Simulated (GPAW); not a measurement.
GPAW run on CdTe (R3m, 2 atoms in the cell): self-consistent single point.

Level of theory: PBE, GPAW PAW datasets PBE (gpaw-data 1.0.1) (plane waves; GPAW).

```xyz
2
Lattice="0.0000 3.2497 3.2497 3.2497 0.0000 3.2497 3.2497 3.2497 0.0000" Properties=species:S:1:pos:R:3 pbc="T T T"
Cd     0.0289     0.0289     0.0289
Te     1.6249     1.6249     1.6249
```

Reference input (self-consistent single point, DFT PBE, plane waves, GPAW PAW datasets PBE (gpaw-data 1.0.1)): mode = pw; ecut = 600 eV; xc = PBE; kpts = 4 4 4; mesh shift (steps) = 0 0 0; occupations.name = fermi-dirac; occupations.width = 0.05 eV; nbands = -6; convergence.density = 1e-05 e/electron; convergence.bands = -4; symmetry.symmorphic = false; symmetry.tolerance = 0.0005. This run's input differs from it in these lines:

```diff
@@ -17,3 +17,3 @@
             nbands=-6,
-            convergence={'density': 1e-05, 'bands': -4},
+            convergence={'density': 0.01, 'energy': 0.05, 'eigenstates': 0.0004, 'bands': -4},
             symmetry={'symmorphic': False, 'tolerance': 0.0005},
```

Output (repeated stretches shortened):

```
     iter     time        total  log10-change:
                         energy   eigst   dens
iter:   1 --:--:--    -5.221236   +0.32
iter:   2 --:--:--    -5.176588   -1.11  -1.24
iter:   3 --:--:--    -5.009202c  -1.36  -1.27
iter:   4 --:--:--    -5.008579c  -2.92  -1.63
iter:   5 --:--:--    -5.016805c  -2.13  -1.66
iter:   6 --:--:--    -4.996955c  -3.06  -2.24c
iter:   7 --:--:--    -4.994535c  -3.57c -2.61c
Converged after 7 iterations.

Dipole moment: (-5.134739, -5.134739, -5.134739) |e|*Ang

Energy contributions relative to reference atoms: (reference = -336963.801770)

Kinetic:        +21.703665
Potential:      -19.885006
External:        +0.000000
XC:              -7.117316
Entropy (-ST):   -0.000033
Local:           +0.304139
SIC:             +0.000000
--------------------------
Free energy:     -4.994551
Extrapolated:    -4.994535

Showing only first 2 kpts
 Kpt  Band  Eigenvalues  Occupancy
  0     7      3.69898    1.99885
  0     8      3.69898    1.99885
  0     9      4.40463    0.00257
  0    10      8.23532    0.00000

  1     7      1.55391    2.00000
  1     8      2.85100    2.00000
  1     9      6.75506    0.00000
  1    10      8.83218    0.00000

Fermi level: 4.07189

Gap: 0.706 eV
Transition (v -> c):
  (s=0, k=0, n=8, [0.00, 0.00, 0.00]) -> (s=0, k=0, n=9, [0.00, 0.00, 0.00])
No difference between direct/indirect transitions
Energy (eV): -4.994535

Forces in eV/Ang:
  0 Cd   -0.14461   -0.14461   -0.14461
  1 Te    0.15340    0.15340    0.15340

Stress tensor:
    -0.012846    -0.002752    -0.002752
    -0.002752    -0.012846    -0.002752
    -0.002752    -0.002752    -0.012846
Stress (GPa, Voigt): [-2.0581 -2.0581 -2.0581 -0.4409 -0.4409 -0.4409]
```

The run converged in 7 iterations. GPAW prints stress with tension positive. Against the reference run the free energy stays essentially unchanged (within 1 meV/atom), the pressure stays at 2.06 GPa, the largest force goes from 0.245 to 0.266 eV/Å and the gap on the mesh moves little (0.712 to 0.706 eV).

The starting cell has typed, rounded lattice constants, without a prior relaxation at this level. Its lattice was rescaled by up to half a per cent. One atom was moved a little off its site on purpose. Spin-orbit coupling is off.
